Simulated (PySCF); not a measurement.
Gas-phase reaction: CH3SiH ⇌ H2CSiH2

Method: PySCF energies (xtb for GFN2) plus ideal-gas RRHO corrections (1 bar). † marks an energy on the PBE0/def2-TZVP geometry and frequencies; other levels use their own. MP2 freezes the core. 6-31G* has spherical d functions here. All species are closed-shell singlets. B3LYP is the form with VWN-RPA correlation. CH3SiH, H2CSiH2: computed as isolated molecules; such fragments, hydroxides, amides, oligomers or adducts are transient or little studied in the gas. MP2 isn't extrapolated to the basis-set limit; its ΔH°(298 K) is -17.1 kJ in def2-SVP and -23.3 kJ in def2-TZVPP. The harmonic model lacks anharmonicity and excited electronic states, which grow with temperature; levels with a mode under 35 cm⁻¹ are left out. Internal rotation in CH3SiH is treated as a harmonic vibration of one conformer, which makes the entropy rough.

ΔH° and ΔS° at 298 K: B3LYP/def2-TZVP† -16 kJ, -16 J/K; GFN2-xTB -20 kJ, -8 J/K; HF/6-31G* 19 kJ, -14 J/K; MP2/def2-TZVPP† -23 kJ, -16 J/K; PBE0/def2-TZVP -13 kJ, -16 J/K; r2SCAN/def2-TZVP† -28 kJ, -16 J/K.

**Question.** With the heat capacities included, give log10 K (1 bar) at 500, 600, 800, 1000, 1200 K from B3LYP/def2-TZVP†, GFN2-xTB, HF/6-31G*, MP2/def2-TZVPP†, PBE0/def2-TZVP, r2SCAN/def2-TZVP†.

**Answer.** 
```
T (K)  B3LYP/def2-TZVP†  GFN2-xTB  HF/6-31G*  MP2/def2-TZVPP†  PBE0/def2-TZVP  r2SCAN/def2-TZVP†
-----  ----------------  --------  ---------  ---------------  --------------  -----------------
500                 0.8       1.7       -2.7              1.6             0.5                2.1
600                 0.5       1.4       -2.4              1.2             0.3                1.6
800                 0.2       1.0       -2.0              0.7             0.0                1.0
1000                0.0       0.8       -1.7              0.4            -0.1                0.7
1200               -0.1       0.7       -1.5              0.2            -0.2                0.4
```
